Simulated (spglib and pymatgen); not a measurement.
```cif
data_Be6Ru2
_chemical_formula_sum 'Be6 Ru2'
_space_group_name_H-M_alt 'I4/mmm'
_space_group_IT_number 139
_space_group_name_Hall '-I 4 2'
_cell_length_a 3.16511
_cell_length_b 3.16511
_cell_length_c 7.49729
_cell_angle_alpha 90.000
_cell_angle_beta 90.000
_cell_angle_gamma 90.000
loop_
_atom_site_label
_atom_site_type_symbol
_atom_site_symmetry_multiplicity
_atom_site_Wyckoff_symbol
_atom_site_fract_x
_atom_site_fract_y
_atom_site_fract_z
_atom_site_occupancy
Be1 Be 4 d 0.00000 0.50000 0.25000 1
Be2 Be 2 b 0.00000 0.00000 0.50000 1
Ru1 Ru 2 a 0.00000 0.00000 0.00000 1
```

Task: How many optical modes are there at Γ, of which symmetry, and which show in IR and Raman spectra?

Result: Point group 4/mmm, 4 atoms in the primitive cell, 12 modes. Γ = B1g + Eg + 3A2u + 3Eu. Acoustic: A2u + Eu. IR active: 2A2u + 2Eu. Raman active: B1g + Eg. Silent: none. (Labels as in phonopy's character tables, standard setting.)

The structure is the DFT-relaxed one (GGA, GGA+U or r2SCAN) of Materials Project entry mp-865562. Analysis: spglib and pymatgen, 0.01 Å.
